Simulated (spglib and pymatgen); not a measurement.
## Mg2SnSe4: a form to analyse

```cif
data_Mg8Se16Sn4
_chemical_formula_sum 'Mg8 Sn4 Se16'
_space_group_name_H-M_alt 'Pnma'
_space_group_IT_number 62
_space_group_name_Hall '-P 2ac 2n'
_cell_length_a 13.67829
_cell_length_b 7.93755
_cell_length_c 6.53389
_cell_angle_alpha 90.000
_cell_angle_beta 90.000
_cell_angle_gamma 90.000
loop_
_atom_site_label
_atom_site_type_symbol
_atom_site_symmetry_multiplicity
_atom_site_Wyckoff_symbol
_atom_site_fract_x
_atom_site_fract_y
_atom_site_fract_z
_atom_site_occupancy
Mg1 Mg 4 a 0.00000 0.00000 0.00000 1
Mg2 Mg 4 c 0.23053 0.25000 0.50094 1
Sn1 Sn 4 c 0.41128 0.25000 0.08072 1
Se1 Se 4 c 0.09250 0.75000 0.19787 1
Se2 Se 4 c 0.07749 0.25000 0.24407 1
Se3 Se 8 d 0.33072 0.00316 0.26169 1
```

Q: With the formal charges Mg +2, Sn +4, Se -2, give the electrostatic site potentials and the Ewald energy per formula unit.

A: Ewald energy -169.96 eV per Mg2SnSe4 (-16398 kJ/mol). Potentials: Mg (4a) -18.28 V, Mg (4c) -20.05 V, Sn (4c) -29.37 V, Se (4c at 0.093, 0.750, 0.198) 19.17 V, Se (4c at 0.077, 0.250, 0.244) 18.82 V, Se (8d) 17.45 V (zero of potential: the cell average). This is the point-charge term alone, without repulsion, polarisation or covalency.

Structure: Materials Project mp-1194265, relaxed with DFT. By spglib and pymatgen, symprec 0.01 Å.
